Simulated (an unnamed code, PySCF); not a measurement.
Gas-phase reaction (SMILES): C[Si](C)(F)F + F (HF) -> C[Si](F)(F)F [trifluoro(methyl)silane] + C (CH4); hydrogen fluoride cleaves one Si-C bond, a model of a ligand-exchange step.

Each molecule is optimised on its own at B3LYP-D3(BJ)/def2-TZVP (unnamed code). Cores are frozen in the correlated levels unless marked. No spin-orbit coupling. No relativistic terms. CBS(X,Y): correlation extrapolated as X^-3; Hartree-Fock from the larger set. Thermal terms are rigid-rotor harmonic-oscillator values from B3LYP-D3(BJ) frequencies (unnamed code or PySCF) at 298.15 K and 1 atm. 1 Eh = 627.5095 kcal/mol.

| species | E, CCSD(T)/CBS(cc-pV(T+d)Z,cc-pV(Q+d)Z) (unnamed code) (Eh) | E, PBE-D3(BJ)/def2-TZVPD (unnamed code + dftd3) (Eh) | H - E (Eh) |
|---|---|---|---|
| C[Si](C)(F)F | -568.54409 | -568.85428 | 0.08775 |
| F (HF) | -100.39146 | -100.39533 | 0.01259 |
| C[Si](F)(F)F | -628.53726 | -628.83889 | 0.05319 |
| C (CH4) | -40.45816 | -40.46420 | 0.04840 |

Task: Work out ΔE and ΔH at 298.15 K at the first level, then ΔH at the second.

Result: 
1. ΔE = [(-628.53726) + (-40.45816)] - [(-568.54409) + (-100.39146)] = -0.05987 Eh = -37.6 kcal/mol at CCSD(T)/CBS(cc-pV(T+d)Z,cc-pV(Q+d)Z).
2. The terms H - E add up to 0.00125 Eh, so ΔH = (-0.05987 + (0.00125))×627.5095 = -36.8 kcal/mol.
3. At PBE-D3(BJ)/def2-TZVPD the same steps give ΔE = -33.6 and ΔH = -32.8 kcal/mol, a shift of +4.0 from the first level.
4. These values are not checked against measurement here, since the tables used lack a sound gas-phase enthalpy of formation for at least one species.
